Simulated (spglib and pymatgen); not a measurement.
## KI in Pm-3m

Space group Pm-3m (No. 221); a = 4.291 Å, b = 4.291 Å, c = 4.291 Å, α = 90.00°, β = 90.00°, γ = 90.00°

```json
[
 {"atom": "K", "site": "1a", "symmetry": "m-3m", "x": "0.0000", "y": "0.0000", "z": "0.0000"},
 {"atom": "I", "site": "1b", "symmetry": "m-3m", "x": "0.5000", "y": "0.5000", "z": "0.5000"}
]
```

### Question
Do the factor-group analysis of the Γ-point phonons.

### Answer
Point group m-3m, 2 atoms in the primitive cell, 6 modes. Γ = 2T1u. Acoustic: T1u. IR active: T1u. Raman active: none. Silent: none. (Labels as in phonopy's character tables, standard setting.)

Structure: Materials Project mp-22901, relaxed with DFT. (spglib and pymatgen; tolerance 0.01 Å.)
